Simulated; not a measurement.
Consider Na vacancy in Na3ScCl6 (P2_1/c), charge state -1. These are PBE, PAW (plane waves to 420 eV) values and carry that method's errors.

Settings: 80 host sites, the relaxed PBE lattice, the Γ point alone, smearing 0.01 eV, spin-restricted, no image-charge correction. Energies are static. The charge state is imposed; whether it is stable for some Fermi level was not computed. Forms of the defect that were not tried may lie lower. The start lies 0.13 eV above the lowest site run (PBE).

One image of a converged migration path:

```xyz
79
Lattice="13.5778 0.0000 -0.0558 0.0000 14.4158 0.0000 -6.7221 0.0000 10.0934" Properties=species:S:1:pos:R:3 pbc="T T T"
Na     3.2036    13.8679     2.5023
Na    10.0456     6.6444     2.3912
Na    10.0452    13.8504     2.4417
Na    -3.1452     0.5852     7.6670
Na    -3.2664     7.7265     7.8232
Na     3.6037     0.4619     7.6437
Na     3.6819     7.8421     7.5102
Na     0.4641     4.7659     2.5645
Na     0.2231    10.2437     2.6584
Na     6.7603     3.1340     2.7221
Na     7.0200    10.2093     2.5174
Na    -0.0023     4.1479     7.5851
Na    -0.2134    11.4308     7.4818
Na     6.6517     4.2121     7.4639
Na     6.6350    11.3903     7.4670
Na     0.0035     0.1349     4.9280
Na     0.1170     7.3026     5.2654
Na     6.8723     0.0248     5.0329
Na     6.6764     7.1957     4.8203
Na     3.4076     3.5984     0.0068
Na     3.4134    10.7658     0.0300
Na    10.3185     3.5584     0.0785
Na    10.1323    10.8333    -0.0624
Sc    -3.3356     3.6471     5.0639
Sc    -3.3705    10.8196     5.0194
Sc     3.4324     3.5754     5.1154
Sc     3.3947    10.8423     5.0083
Sc     0.0425    -0.0226     0.0076
Sc     0.0061     7.2641    -0.1912
Sc     6.8059    -0.0028    -0.0162
Sc     6.7917     7.1925     0.0248
Cl     3.9516     4.0607     2.7486
Cl     4.3439    11.2431     2.7034
Cl    11.2475     4.0543     2.7095
Cl    11.1083    11.1821     2.6286
Cl    -4.2902     3.2211     7.3393
Cl    -4.2215    10.4325     7.3432
Cl     2.7260     3.1157     7.5087
Cl     2.4910    10.4730     7.3422
Cl    -0.8876     0.3466     2.2669
Cl    -0.6543     7.3891     2.3011
Cl     5.9105     0.4089     2.3053
Cl     5.8583     7.6464     2.2447
Cl     1.0834     6.8459     7.8312
Cl     0.9152    14.0294     7.7333
Cl     7.5761     7.0061     7.4761
Cl     7.7988    13.9578     7.6895
Cl    -2.2641     5.7914     5.7983
Cl    -2.2402    12.9558     5.7420
Cl     4.5737     5.6805     5.8584
Cl     4.6125    12.9233     5.7833
Cl     2.4337     1.3888     4.4819
Cl     2.2262     8.8184     4.2432
Cl     9.0986     1.5661     4.1657
Cl     9.0686     8.7211     4.2204
Cl    -1.0430     2.1178     9.3770
Cl    -1.0893     9.2700     9.2427
Cl     5.7442     2.0081     9.1707
Cl     5.6895     9.3922     9.3306
Cl     1.0197     4.9760     0.0726
Cl     1.1530    12.2377     0.7563
Cl     7.9548     5.0860     0.7939
Cl     7.9129    12.2893     0.7330
Cl     1.2370     4.7832     4.9995
Cl     1.4081    12.2091     4.3861
Cl     8.2142     4.9467     4.3391
Cl     8.1816    12.1147     4.3224
Cl    -1.3913     2.3090     5.8154
Cl    -1.2840     9.5972     5.5918
Cl     5.6253     2.4345     5.4879
Cl     5.4106     9.5209     5.6690
Cl     2.1405     1.1773     0.5454
Cl     2.0844     8.3814     0.4096
Cl     8.8870     1.2123     0.5643
Cl     8.8118     8.5377     0.6535
Cl    -1.8452     5.8062     9.3482
Cl    -1.9423    13.0968     9.4292
Cl     4.6966     6.0573     9.4576
Cl     4.8741    13.0526     9.3779
```
Cell charge -1.

Q: Which atoms (counted from 1) feel the largest forces?

A: 
```tsv
atom	element	Fx	Fy	Fz (eV/Å)
8	Na	-0.23	-0.15	0.01
32	Cl	0.04	-0.01	-0.01
29	Sc	0.00	0.03	0.02
64	Cl	0.03	0.02	-0.02
60	Cl	0.02	0.00	0.02
```
